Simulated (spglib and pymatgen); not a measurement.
# PW structure problem

```yaml
crystal:
  lattice:
    - [5.74171, 0.00000, 0.00000]
    - [0.00000, 3.27062, 0.00000]
    - [0.00000, 0.00000, 6.20331]
  atoms:
    - { symbol: P, position: [0.31438, 0.75000, 0.56784] }
    - { symbol: P, position: [0.68562, 0.25000, 0.43216] }
    - { symbol: P, position: [0.18562, 0.25000, 0.06784] }
    - { symbol: P, position: [0.81438, 0.75000, 0.93216] }
    - { symbol: W, position: [0.98629, 0.75000, 0.31278] }
    - { symbol: W, position: [0.01371, 0.25000, 0.68722] }
    - { symbol: W, position: [0.51371, 0.25000, 0.81278] }
    - { symbol: W, position: [0.48629, 0.75000, 0.18722] }
```

Question: Give the reciprocal lattice vectors (with 2π) and the volume of the Brillouin zone.

Answer: rows in 1/Å:
```
1.0943  0.0000  0.0000
0.0000  1.9211  0.0000
0.0000  0.0000  1.0129
```

Zone volume 2.129 Å⁻³.

Question: How many irreducible k-points remain of a Γ-centred 4×7×4 mesh, with time reversal?

Answer: 36 of 112.

Structure: Materials Project mp-2420, relaxed with DFT. Worked out with spglib and pymatgen to 0.01 Å.
